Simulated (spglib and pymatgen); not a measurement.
V$_{3}$Sb in Pm-3n

Space group Pm-3n (No. 223); a = b = c = 4.910 Å, α = β = γ = 90.00°

```csv
atom,site,symmetry,x,y,z
V,6c,-4m.2,0.0000,0.5000,0.2500
Sb,2a,m-3.,0.0000,0.0000,0.0000
```

### Question
What layers does a cut along (211) meet, and what is the surface unit cell?

### Answer
Surface mesh 6.943 Å × 8.504 Å, angle 90.0°, area 59.04 Å². The stacking repeats (up to a lateral shift) every 2.004 Å. Layers (atoms within 0.1 Å grouped), per mesh:

```tsv
layer	height (Å)	atoms	gap to next (Å)
1	0.00	V2	0.50
2	0.50	Sb2 V2	0.50
3	1.00	V2	1.00
```

Coordinates from mp-1555 of the Materials Project (computed, not measured). By spglib and pymatgen, symprec 0.01 Å.
